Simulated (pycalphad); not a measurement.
Computed with pycalphad from the COST 507 light-alloy database (1999), at 1 atm. The database dates from 1999; later assessments differ in places, in temperatures and in the compounds included. Not assessed as a whole: an extrapolation from subsystems, which can miss ternary compounds. Amounts are mole fractions of atoms.

**Question.** Give the equilibrium state of Al-2.08Cu-0.16Zn (at.%) at 900 K.

**Answer.** fcc, fraction 0.685, with 0.54 Cu, 0.12 Zn at.%; liquid, fraction 0.315, with 5.4 Cu, 0.26 Zn at.%.

**Question.** Give the equilibrium state of Al-2.08Cu-0.16Zn (at.%) at 700 K.

**Answer.** fcc, fraction 0.961, with 0.83 Cu, 0.17 Zn at.%; ALCU_THETA, fraction 0.039, with 32.6 Cu, no Zn at.%.

Database names, with the compositions (at.%) that they take in these runs: ALCU_THETA: Al 67 Cu 32. An entry "none" or "no" means that the model of the phase leaves that element out.
